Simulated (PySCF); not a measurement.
HfOCl2, SMILES [Cl][Hf](=[O])[Cl], multiplicity 1. Atoms are numbered in the order given.

```xyz
4

Hf    -0.1952    -0.2556     0.0000
O      0.7922    -1.7172     0.0000
Cl     0.2269     0.9452    -2.0021
Cl     0.2269     0.9452     2.0021
```

Coordinates come from a PBE-D3(BJ)/def2-SVP optimisation. The multiplicity is an assumed one; other spin states were not compared. The def2 effective core potentials stand for the cores of Hf; spin–orbit coupling is left out.

Computed with PBE-D3(BJ)/def2-SVP in PySCF.

Frequencies are harmonic and unscaled.

Computed normal modes with their intensities:
```tsv
mode	ν (cm⁻¹)	IR (km/mol)	moving atoms (share of kinetic energy)
1	73	14.3	Cl 73 %, Hf 20 %
2	127	15.3	O 50 %, Cl 35 %, Hf 15 %
3	190	5.0	O 77 %, Cl 19 %
4	360	21.8	Cl 89 %, Hf 11 %
5	374	73.7	Cl 73 %, Hf 25 %
6	910	118.7	O 92 %, Hf 8 %
```
